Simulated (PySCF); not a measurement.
Gas-phase reaction: ZnH2 → Zn + H2

Method: PySCF energies plus ideal-gas RRHO corrections (1 bar). † marks an energy on the PBE0/def2-TZVP geometry and frequencies; other levels use their own. MP2 freezes the core. All species are closed-shell singlets. Zn: all electrons, no relativistic terms. ZnH2: computed as isolated molecules; such fragments, hydroxides, amides, oligomers or adducts are transient or little studied in the gas. MP2 isn't extrapolated to the basis-set limit.

MP2/def2-TZVPP† gives ΔH°(298 K) = -6 kJ.

**Question.** What do PBE0/def2-TZVP, HF/def2-TZVP†, PBE0/def2-SVP† give?

**Answer.** PBE0/def2-TZVP: -10 kJ; HF/def2-TZVP†: -26 kJ; PBE0/def2-SVP†: 2 kJ. For scale, ΔH°(298 K) is -6 kJ at this level, -8 kJ at ωB97M-V/def2-TZVP†, and runs from -42 to 134 kJ over the 20 levels computed.
